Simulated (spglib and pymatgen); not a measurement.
Space group P6/mmm (No. 191); a = b = 5.208 Å, c = 4.303 Å, α = β = 90.00°, γ = 120.00°

| atom | site | symmetry | x | y | z |
|---|---|---|---|---|---|
| Eu | 1a | 6/mmm | 0.0000 | 0.0000 | 0.0000 |
| Cu | 3g | mmm | 0.5000 | 0.5000 | 0.5000 |
| Pd | 2c | -6m2 | 0.3333 | 0.6667 | 0.0000 |

Question: List the strongest reflections for Cu Kα1 radiation (λ = 1.54056 Å).

Answer: Simulated powder pattern, Cu Kα1, λ = 1.54056 Å (kinematic, ideal powder, no thermal factors, no anomalous dispersion; the 30 strongest lines at most, above 1 %, up to 2θ = 90°):

```tsv
2θ (°)	I/Imax (%)	hkl
19.67	1.5	(1 0 -1 0)
20.62	13	(0001)
28.65	16	(1 0 -1 1)
34.41	37	(1 1 -2 0)
39.94	17	(2 0 -2 0)
40.45	100	(1 1 -2 1)
41.96	26	(0002)
45.36	9.6	(2 0 -2 1)
55.34	18	(1 1 -2 2)
58.16	4.5	(2 1 -3 1)
59.31	10	(2 0 -2 2)
61.64	6.6	(3 0 -3 0)
65.74	22	(3 0 -3 1)
68.60	1.4	(1 0 -1 3)
72.54	14	(2 2 -4 0)
75.63	15	(1 1 -2 3)
76.35	2.3	(2 2 -4 1)
77.37	6.8	(3 0 -3 2)
79.05	1.5	(2 0 -2 3)
79.77	1.8	(3 1 -4 1)
86.18	1.7	(4 0 -4 0)
87.50	17	(2 2 -4 2)
89.14	1.4	(2 1 -3 3)
89.85	1.0	(4 0 -4 1)
```

The structure is the DFT-relaxed one (GGA, GGA+U or r2SCAN) of Materials Project entry mp-1225157. Worked out with spglib and pymatgen to 0.01 Å.
